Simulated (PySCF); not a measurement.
Gas-phase reaction: 3 AlCl₂OH + HOCl → AlH₂Cl + 2 AlCl₃ + 2 HO₂

Computed with PySCF (xtb for GFN2) and rigid-rotor harmonic-oscillator thermochemistry at 1 bar. † marks an energy on the PBE0/def2-TZVP geometry and frequencies; other levels use their own. 6-31G* has spherical d functions here. Open shells (unrestricted): HO₂ (multiplicity 2); the rest are closed-shell singlets. GFN2 has no spin-polarisation term. B3LYP is the form with VWN-RPA correlation. AlCl₂OH, AlH₂Cl: computed as isolated molecules; such fragments, hydroxides, amides, oligomers or adducts are transient or little studied in the gas. Warning, point group unlike the PBE0 one: AlCl₂OH (GFN2-xTB).

B3LYP/6-31G* gives ΔH°(298 K) = 815 kJ.

### Question
What do r2SCAN/def2-TZVP†, GFN2-xTB, HF/def2-TZVP† give?

### Answer
r2SCAN/def2-TZVP†: 907 kJ; GFN2-xTB: 1075 kJ; HF/def2-TZVP†: 816 kJ. For scale, ΔH°(298 K) is 815 kJ at this level, 930 kJ at ωB97M-V/def2-TZVP†, and runs from 746 to 1075 kJ over the 20 levels computed († marks an energy on the PBE0/def2-TZVP geometry).
